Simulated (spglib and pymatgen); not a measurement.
BaZn5: orthorhombic, a = 10.7941 Å, b = 8.2850 Å, c = 5.3099 Å, α = 90.00°, β = 90.00°, γ = 90.00°.

Q: Compute d for (0 3 -2) and (-2 1 3) and their interplanar angle.

A: d(0 3 -2) = 1.914 Å, d(-2 1 3) = 1.648 Å, angle between normals 122.2°; both lie in the zone [11 4 6].

Q: Compute d for (0 3 -2) and (-1 1 2) and their interplanar angle.

A: d(0 3 -2) = 1.914 Å, d(-1 1 2) = 2.462 Å, angle between normals 117.5°; both lie in the zone [823].

Q: Compute d for (3 -1 -2) and (-2 3 1) and their interplanar angle.

A: d(3 -1 -2) = 2.069 Å, d(-2 3 1) = 2.231 Å, angle between normals 140.1°; both lie in the zone [517].

The structure is the DFT-relaxed one (GGA, GGA+U or r2SCAN) of Materials Project entry mp-303. Analysis: spglib and pymatgen, 0.01 Å.
